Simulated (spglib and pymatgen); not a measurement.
# NbGePt structure problem

The cell below is in an arbitrary setting: basis, origin, orientation and order of atoms are not standard.

```cif
data_Ge4Nb4Pt4
_chemical_formula_sum 'Ge4 Nb4 Pt4'
_space_group_name_H-M_alt 'P 1'
_space_group_IT_number 1
_cell_length_a 7.57192
_cell_length_b 10.74541
_cell_length_c 10.01202
_cell_angle_alpha 21.291
_cell_angle_beta 40.862
_cell_angle_gamma 45.197
loop_
_space_group_symop_operation_xyz
  'x, y, z'
loop_
_atom_site_label
_atom_site_type_symbol
_atom_site_fract_x
_atom_site_fract_y
_atom_site_fract_z
_atom_site_occupancy
Ge1 Ge 0.33120 0.06112 0.41097 1
Ge2 Ge 0.79284 0.56112 0.94933 1
Ge3 Ge 0.07692 0.06112 0.91097 1
Ge4 Ge 0.53856 0.56112 0.44933 1
Nb1 Nb 0.12443 0.06112 0.15328 1
Nb2 Nb 0.07069 0.56112 0.20702 1
Nb3 Nb 0.74533 0.56112 0.70702 1
Nb4 Nb 0.79907 0.06112 0.65328 1
Pt1 Pt 0.34715 0.56112 0.33390 1
Pt2 Pt 0.52261 0.06112 0.52640 1
Pt3 Pt 0.65465 0.06112 0.02640 1
Pt4 Pt 0.21511 0.56112 0.83390 1
```

Question: Determine the space group and list the independent atoms.

Answer: Orthorhombic, point group mmm, Pearson symbol oP12; the primitive cell holds 12 atoms. Sites, in one of the equivalent choices of origin:

Space group Pnma (No. 62); a = 6.550 Å, b = 3.902 Å, c = 7.572 Å, α = β = γ = 90.00°

```csv
atom,site,symmetry,x,y,z
Nb,4c,.m.,0.0269,0.2500,0.6627
Ge,4c,.m.,0.2692,0.2500,0.3729
Pt,4c,.m.,0.1537,0.2500,0.0660
```

Structure: Materials Project mp-1103346, relaxed with DFT. (spglib and pymatgen; tolerance 0.01 Å.)
